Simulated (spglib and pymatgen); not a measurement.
```yaml
crystal:
  lattice:
    - [-1.87838, 1.87838, 6.71532]
    - [1.87838, -1.87838, 6.71532]
    - [1.87838, 1.87838, -6.71532]
  atoms:
    - { symbol: Hf, position: [0.33023, 0.33023, 0.00000] }
    - { symbol: Hf, position: [0.66977, 0.66977, 0.00000] }
    - { symbol: Cu, position: [0.00000, 0.50000, 0.50000] }
    - { symbol: Cu, position: [0.50000, 0.00000, 0.50000] }
    - { symbol: Ge, position: [0.12695, 0.12695, 0.00000] }
    - { symbol: Ge, position: [0.87305, 0.87305, 0.00000] }
```

Task: Give the reciprocal lattice vectors (with 2π) and the volume of the Brillouin zone.

Result: rows in 1/Å:
```
0.0000  1.6725  0.4678
1.6725  0.0000  0.4678
1.6725  1.6725  0.0000
```

Zone volume 2.617 Å⁻³.

Task: How many irreducible k-points remain of a Γ-centred 8×8×8 mesh, with time reversal?

Result: 59 of 512.

Structure: Materials Project mp-1077453, relaxed with DFT. Worked out with spglib and pymatgen to 0.01 Å.
